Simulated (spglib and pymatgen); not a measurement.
Space group Pmma (No. 51); a = 5.098 Å, b = 4.075 Å, c = 7.232 Å, α = 90.00°, β = 90.00°, γ = 90.00°

```tsv
atom	site	symmetry	x	y	z
Nd	2f	mm2	0.2500	0.5000	0.7169
In	2e	mm2	0.2500	0.0000	0.3412
Co	2a	.2/m.	0.0000	0.0000	0.0000
Co	2f	mm2	0.2500	0.5000	0.0913
```

The cell is strained by -3 % along [010]; perpendicular directions and fractional coordinates are kept.

Task: Give the symmetry of the changed crystal and its independent sites.

Result: Orthorhombic, point group mmm (order 8, from 8), Pearson symbol oP8. (No energy is implied.) Sites in one of the equivalent settings:

Space group Pmma (No. 51); a = 5.098 Å, b = 3.952 Å, c = 7.232 Å, α = β = γ = 90.00°

```
atom  site  symmetry       x       y       z
----  ----  --------  ------  ------  ------
Nd      2f       mm2  0.2500  0.5000  0.7169
In      2e       mm2  0.2500  0.0000  0.3412
Co      2a     .2/m.  0.0000  0.0000  0.0000
Co      2f       mm2  0.2500  0.5000  0.0913
```

Structure: Materials Project mp-1078606, relaxed with DFT. Worked out with spglib and pymatgen to 0.01 Å.
